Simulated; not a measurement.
Band structure of MnSb (P6_3/mmc, 8 atoms in the cell).

```xyz
8
Lattice="3.7718 0.0000 0.0000 -1.8859 3.2665 0.0000 0.0000 0.0000 12.7248" Properties=species:S:1:pos:R:3 pbc="T T T"
Mn     0.0000     2.1777     1.5906
Mn     1.8859     1.0888     7.9530
Mn     1.8859     1.0888    11.1342
Mn     0.0000     2.1777     4.7718
Sb     0.0000     0.0000     0.0000
Sb     0.0000     0.0000     6.3624
Sb     0.0000     2.1777     9.5436
Sb     1.8859     1.0888     3.1812
```
Moments meant for the start (each program seeds them in its own way; μB, in the order of the atoms Mn Mn Mn Mn Sb Sb Sb Sb): 4.0 4.0 4.0 4.0 0.0 0.0 0.0 0.0.

Computed with revPBE, PAW files made with PBE (plane waves).

Settings: basis.ecutwfc = 420 eV; kpoints.mp_grid.grid = 4 4 1; hamiltonian.xc = revpbe; hamiltonian.pseudopotentials = {kind: paw} (the program's default PAW files); magnetization.spin_polarized = true; scf.occupations.method = cold; scf.occupations.width = 0.136 eV; kpoints.band_path.npoints = 10.

The starting cell was generated: these elements placed on a structure prototype, without a prior relaxation; it need not be a known phase or ordering of this composition. Its lattice was rescaled by a random factor within 2.5 % of one. Spin-orbit coupling is off. The magnetic order is the one reached from the typed start; others were not searched systematically.

Levels in eV from the Fermi level, bands 64 to 71 of the first spin channel:
```
point     64     65     66     67     68     69     70    71
-----  -----  -----  -----  -----  -----  -----  -----  ----
Γ       1.21   1.61   1.61   2.43   2.43   2.61   2.61  3.37
M      -2.05  -1.51  -0.79  -0.68   0.50   0.54   1.26  2.05
K      -1.73  -1.72  -0.93  -0.93  -0.65  -0.23  -0.23  0.11
A      -0.03   1.88   1.88   1.88   1.88   3.13   3.13  3.13
L      -2.09  -0.78  -0.78  -0.50  -0.50   0.81   0.81  2.07
H      -1.87  -1.30  -1.30  -1.21  -1.21   0.31   0.31  1.16
```

Bands cross the Fermi level along this path, so the cell is metallic at this level.

The net moment of the cell came out as 13.51 μB.

Keys are those of the program.
